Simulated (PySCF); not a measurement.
Gas-phase reaction: Si₂H₅ + SiCl₂ = 3 SiH + 2 HCl

Energies from PySCF, thermal terms from the rigid-rotor harmonic-oscillator model, ideal gas at 1 bar. † marks an energy on the PBE0/def2-TZVP geometry and frequencies. MP2 and CCSD(T) freeze the core. Open shells (unrestricted): Si₂H₅ (multiplicity 2), SiH (multiplicity 2); the rest are closed-shell singlets. Spin-orbit splitting is ignored; it lowers the true energy and changes the entropy of SiH. Si₂H₅: computed as isolated molecules; such fragments, hydroxides, amides, oligomers or adducts are transient or little studied in the gas. MP2 isn't extrapolated to the basis-set limit. CCSD(T) isn't extrapolated to the basis-set limit.

M06-2X/def2-TZVP† gives ΔH°(298 K) = 884 kJ.

**Question.** What do MP2/def2-SVP†, PBE0/def2-QZVP†, CCSD(T)/def2-SVP† give?

**Answer.** MP2/def2-SVP†: 836 kJ; PBE0/def2-QZVP†: 881 kJ; CCSD(T)/def2-SVP†: 792 kJ. For scale, ΔH°(298 K) is 884 kJ at this level, 882 kJ at ωB97M-V/def2-TZVP†, and runs from 720 to 997 kJ over the 20 levels computed.
